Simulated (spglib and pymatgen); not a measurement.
## GdCrGeO$_{5}$ in Pbam

Space group Pbam (No. 55); a = 7.5113 Å, b = 8.5400 Å, c = 5.8447 Å, α = β = γ = 90.00°

```
atom  site  symmetry       x       y       z
----  ----  --------  ------  ------  ------
Gd      4h       ..m  0.3572  0.3266  0.5000
Cr      4f       ..2  0.0000  0.5000  0.2483
Ge      4g       ..m  0.1166  0.1439  0.0000
O       8i         1  0.1095  0.2827  0.2470
O       4g       ..m  0.3415  0.0799  0.0000
O       4h       ..m  0.3335  0.0561  0.5000
O       4e       ..2  0.0000  0.0000  0.2094
```

Q: Generate every atomic position in the conventional cell.

A: 32 atoms, in fractional coordinates:

| atom | x | y | z |
|---|---|---|---|
| Gd | 0.1428 | 0.8266 | 0.5000 |
| Gd | 0.3572 | 0.3266 | 0.5000 |
| Gd | 0.6428 | 0.6734 | 0.5000 |
| Gd | 0.8572 | 0.1734 | 0.5000 |
| Cr | 0.0000 | 0.5000 | 0.2483 |
| Cr | 0.0000 | 0.5000 | 0.7517 |
| Cr | 0.5000 | 0.0000 | 0.2483 |
| Cr | 0.5000 | 0.0000 | 0.7517 |
| Ge | 0.1166 | 0.1439 | 0.0000 |
| Ge | 0.3834 | 0.6439 | 0.0000 |
| Ge | 0.6166 | 0.3561 | 0.0000 |
| Ge | 0.8834 | 0.8561 | 0.0000 |
| O | 0.1095 | 0.2827 | 0.2470 |
| O | 0.1095 | 0.2827 | 0.7530 |
| O | 0.3905 | 0.7827 | 0.2470 |
| O | 0.3905 | 0.7827 | 0.7530 |
| O | 0.6095 | 0.2173 | 0.2470 |
| O | 0.6095 | 0.2173 | 0.7530 |
| O | 0.8905 | 0.7173 | 0.2470 |
| O | 0.8905 | 0.7173 | 0.7530 |
| O | 0.1585 | 0.5799 | 0.0000 |
| O | 0.3415 | 0.0799 | 0.0000 |
| O | 0.6585 | 0.9201 | 0.0000 |
| O | 0.8415 | 0.4201 | 0.0000 |
| O | 0.1665 | 0.5561 | 0.5000 |
| O | 0.3335 | 0.0561 | 0.5000 |
| O | 0.6665 | 0.9439 | 0.5000 |
| O | 0.8335 | 0.4439 | 0.5000 |
| O | 0.0000 | 0.0000 | 0.2094 |
| O | 0.0000 | 0.0000 | 0.7906 |
| O | 0.5000 | 0.5000 | 0.2094 |
| O | 0.5000 | 0.5000 | 0.7906 |

Coordinates from mp-1212488 of the Materials Project (computed, not measured). Analysis: spglib and pymatgen, 0.01 Å.
